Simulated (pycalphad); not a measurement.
Source of the numbers: pycalphad with the COST 507 light-alloy database (1999); pressure 1 atm. The database dates from 1999; later assessments differ in places, in temperatures and in the compounds included. Diffusion is slow at the low end, where real alloys seldom reach equilibrium.

Molar enthalpy of Al-90.2Cu (at.%) in equilibrium (SER reference):

```
T (°C)  H (kJ/mol)  phases
------  ----------  ------
1777         56.36  liquid
1697         53.79  liquid
1617         51.22  liquid
1537         48.65  liquid
1457         46.08  liquid
1377         43.51  liquid
1297         40.94  liquid
1217         38.37  liquid
1137         35.80  liquid
1097         34.52  liquid
1057         21.30     fcc
1017         20.11     fcc
977          18.92     fcc
897          16.55     fcc
817          14.20     fcc
737          11.88     fcc
657           9.56     fcc
577           7.28     fcc
497           5.03     fcc
417           2.82     fcc
337           0.65     fcc
257          -1.48     fcc
```

Cooling from 1097 °C to 1057 °C, across the freezing range, releases 13.2 kJ/mol, or 220 J/g. The slope is 32 J/(mol K) in the liquid and 30 J/(mol K) just below the solidus, where it includes any heat of precipitation. Liquidus 1075 °C, solidus 1072 °C. Changes were sought between steps of 40 K, so a narrower field can be missed.
